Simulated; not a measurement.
This triplet is an excited state, 2.02 eV above the relaxed singlet at the level frozen-core CCSD(T)/cc-pVTZ // B3LYP-D3(BJ)/def2-TZVP.

All values below come from B3LYP-D3(BJ)/def2-TZVP. No frequencies were computed at this level.

Input for the program:
```yaml
crystal:
  periodic: [false, false, false]
  atoms:
    - { symbol: C, position_ang: [-0.704892, 0.02644, 0.00667] }
    - { symbol: Ge, position_ang: [1.242971, -0.44701, 0.855991] }
    - { symbol: F, position_ang: [2.305179, 0.155625, -0.548616] }
    - { symbol: H, position_ang: [-0.755835, -0.558154, -0.899051] }
    - { symbol: H, position_ang: [-1.41921, -0.266831, 0.75872] }
    - { symbol: H, position_ang: [-0.668212, 1.08993, -0.173714] }
basis:
  gaussian: { orbitals: def2-tzvp }
hamiltonian:
  xc: b3lyp
  dispersion: d3bj
relax:
  max_steps: 150
magnetization:
  spin_polarized: true
  initial_magnetization: 2
```

Output:

```
Functional definition: B3LYP
857 factors; their error is unknown
mean field evaluation 1: about -60313.6756 eV, gradient 4.6e1 eV
mean field evaluation 2: about -60291.6248 eV, gradient 8.7e1 eV
mean field evaluation 4: about -60322.0664 eV, gradient 7.4e0 eV
mean field evaluation 8: about -60322.3092 eV, gradient 2.1e-1 eV
mean field evaluation 16: about -60322.5266 eV, gradient 1.5e-4 eV
mean field -60322.52662748 eV, -2216.8119654828 hartree, gradient 3.9e-5 eV, S^2 2.006087; 0 other end points of the search recorded, 0 dependent functions left out
reference -60322.52682933 eV, -2216.8119729007 hartree; 26, 24 occupied and 102, 104 virtual orbitals, 857 factors
relax step   1: F+E_penalty+E_count = -60322.68894082 eV  Δ(F+E_penalty+E_count) = +0.000e0 eV  max|allowed force component| = 1.528e0 eV/Å  Δτ_max = 0.0000 Å  (30 SCF iters, accepted)
these checks for a lower state are left out or cut short: starts, cluster_reference, orbital_swaps, neighbouring_geometries, increment
857 factors; their error is unknown
mean field -60322.60618490 eV, -2216.8148891639 hartree, gradient 1.4e-5 eV, S^2 2.005297; 0 other end points of the search recorded, 0 dependent functions left out
reference -60322.60638844 eV, -2216.8148966441 hartree; 26, 24 occupied and 102, 104 virtual orbitals, 857 factors
relax step   2: F+E_penalty+E_count = -60322.76853657 eV  Δ(F+E_penalty+E_count) = -7.960e-2 eV  max|allowed force component| = 6.753e-1 eV/Å  Δτ_max = 0.0984 Å  (36 SCF iters, accepted)
these checks for a lower state are left out or cut short: starts, cluster_reference, orbital_swaps, neighbouring_geometries, increment
857 factors; their error is unknown
mean field evaluation 32: about -60322.6502 eV, gradient 2.0e-5 eV
mean field -60322.65016847 eV, -2216.8165055306 hartree, gradient 2.0e-5 eV, S^2 2.004587; 0 other end points of the search recorded, 0 dependent functions left out
reference -60322.65037216 eV, -2216.8165130161 hartree; 26, 24 occupied and 102, 104 virtual orbitals, 857 factors
relax step   3: F+E_penalty+E_count = -60322.81289701 eV  Δ(F+E_penalty+E_count) = -4.436e-2 eV  max|allowed force component| = 4.072e-1 eV/Å  Δτ_max = 0.0520 Å  (35 SCF iters, accepted)
these checks for a lower state are left out or cut short: starts, cluster_reference, orbital_swaps, neighbouring_geometries, increment
857 factors; their error is unknown
mean field -60322.65659718 eV, -2216.8167417810 hartree, gradient 1.6e-5 eV, S^2 2.003827; 0 other end points of the search recorded, 0 dependent functions left out
reference -60322.65680271 eV, -2216.8167493342 hartree; 26, 24 occupied and 102, 104 virtual orbitals, 857 factors
relax step   4: F+E_penalty+E_count = -60322.81864091 eV  Δ(F+E_penalty+E_count) = -5.744e-3 eV  max|allowed force component| = 4.193e-1 eV/Å  Δτ_max = 0.0712 Å  (34 SCF iters, accepted)
these checks for a lower state are left out or cut short: starts, cluster_reference, orbital_swaps, neighbouring_geometries, increment
857 factors; their error is unknown
mean field -60322.66142408 eV, -2216.8169191663 hartree, gradient 1.7e-5 eV, S^2 2.003908; 0 other end points of the search recorded, 0 dependent functions left out
reference -60322.66162905 eV, -2216.8169266989 hartree; 26, 24 occupied and 102, 104 virtual orbitals, 857 factors
relax step   5: F+E_penalty+E_count = -60322.82378959 eV  Δ(F+E_penalty+E_count) = -5.149e-3 eV  max|allowed force component| = 1.758e-2 eV/Å  Δτ_max = 0.0193 Å  (35 SCF iters, accepted)
these checks for a lower state are left out or cut short: starts, cluster_reference, orbital_swaps, neighbouring_geometries, increment
857 factors; their error is unknown
mean field -60322.66146423 eV, -2216.8169206419 hartree, gradient 1.5e-5 eV, S^2 2.003921; 0 other end points of the search recorded, 0 dependent functions left out
reference -60322.66166918 eV, -2216.8169281738 hartree; 26, 24 occupied and 102, 104 virtual orbitals, 857 factors
relax step   6: F+E_penalty+E_count = -60322.82381751 eV  Δ(F+E_penalty+E_count) = -2.792e-5 eV  max|allowed force component| = 1.831e-3 eV/Å  Δτ_max = 0.0056 Å  (35 SCF iters, accepted)
857 factors; their error is unknown
mean field evaluation 64: about -60322.4445 eV, gradient 1.3e-1 eV
mean field -60322.66146423 eV, -2216.8169206419 hartree, gradient 1.8e-5 eV, S^2 2.003921; 1 other end points of the search recorded, 0 dependent functions left out
reference -60322.66166918 eV, -2216.8169281738 hartree; 26, 24 occupied and 102, 104 virtual orbitals, 857 factors
Total energy: -60322.82402246 eV, -2216.8228945467 hartree
Atom 0 at    -0.687602     0.025971     0.015613 Å, force     0.000204    -0.001157     0.001052 eV/Å
Atom 1 at     1.192645    -0.369652     0.741248 Å, force    -0.001831    -0.000180    -0.000240 eV/Å
Atom 2 at     2.390964     0.093747    -0.481658 Å, force     0.000088     0.000696    -0.000285 eV/Å
Atom 3 at    -0.781401    -0.555377    -0.897689 Å, force     0.000120     0.000786     0.000284 eV/Å
Atom 4 at    -1.389625    -0.292672     0.780186 Å, force     0.000801     0.001004    -0.000526 eV/Å
Atom 5 at    -0.724981     1.097983    -0.157700 Å, force     0.000618    -0.001149    -0.000285 eV/Å
Dipole moment:    -0.573737    -0.047839     0.175448 e Å
```

Cost: roughly 30 core-seconds.
